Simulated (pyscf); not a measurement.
Thermochemistry of product channels of `[CH3][AlH2]` + `[H]` [doublet] on the doublet surface, in eV, from ωB97M-D3(BJ)/def2-TZVP energies (ideal gas, 1 atm, RRHO with modes under 100 cm⁻¹ raised to 100, one conformer, R ln 2 for rigid chiral ones). Optimised with ωB97X-D3(BJ)/def2-SVP in PySCF.

```csv
products,ΔE,ΔH(298 K),ΔG(298 K),ΔG(1200 K)
`[CH4]` + `[AlH2]` [doublet],(withheld),-0.89,-0.94,-0.90
`[CH3][AlH]` [doublet] + `[H][H]`,-0.80,-0.72,-0.77,(withheld)
`[CH2]` [triplet] + `[AlH2]` [doublet] + `[H][H]`,+4.17,+3.96,+3.49,+2.06
```

### Question
Complete the blanks.

### Answer

- `[CH4]` + `[AlH2]` [doublet], ΔE: -1.07
- `[CH3][AlH]` [doublet] + `[H][H]`, ΔG(1200 K): -0.88

These are energies of the channels, which say nothing of barriers.
